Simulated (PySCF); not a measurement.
Gas-phase reaction: 2 C₃H₅ (allyl) ⇌ C₃H₆ (propylene) + C₃H₄ (propyne)

Energies from PySCF, thermal terms from the rigid-rotor harmonic-oscillator model, ideal gas at 1 bar. The comparison is the NASA 1993 polynomial table, which mixes measured and estimated data. S°(298 K) at PBE0/def2-TZVP differs from the NASA 1993 table for C₃H₅ (allyl) (-17 J/mol/K); whether the harmonic model or the table's entry is off was not settled. † marks an energy on the PBE0/def2-TZVP geometry and frequencies; other levels use their own. MP2 freezes the core. 6-31G* has spherical d functions here. Open shells (unrestricted): C₃H₅ (allyl) (multiplicity 2); the rest are closed-shell singlets. B3LYP is the form with VWN-RPA correlation. MP2 isn't extrapolated to the basis-set limit; its ΔH°(298 K) is -186.7 kJ in def2-SVP and -197.8 kJ in def2-TZVPP. The harmonic model lacks anharmonicity and excited electronic states, which grow with temperature; levels with a mode under 35 cm⁻¹ are left out. Internal rotation in C₃H₆ (propylene) is treated as a harmonic vibration of one conformer, which makes the entropy rough. The table's entry may be an old estimate for C₃H₅ (allyl) (not checked at source). Warning, spin contamination: C₃H₅ (allyl) (HF/6-31G*, MP2/def2-SVP†).

```csv
level,"ΔH°(298 K), kJ",minus table,"ΔG°(2500 K), kJ"
table,-133.8,-,-37.8
B3LYP/6-31G*,-95.9,37.9,-72.7
HF/6-31G*,19.1,152.9,66.4
M06-2X/def2-TZVP†,-138.4,-4.6,-113.0
MP2/def2-SVP†,-186.7,-52.9,-161.3
PBE/def2-SVP,-99.6,34.2,-76.4
PBE/def2-TZVP†,-102.3,31.5,-77.0
PBE0/def2-SVP†,-88.5,45.3,-63.1
r2SCAN/def2-TZVP†,-70.8,63.0,-45.5
ωB97M-V/def2-TZVP†,-125.5,8.3,-100.1
ωB97X-V/def2-TZVP†,-116.0,17.8,-90.6
```
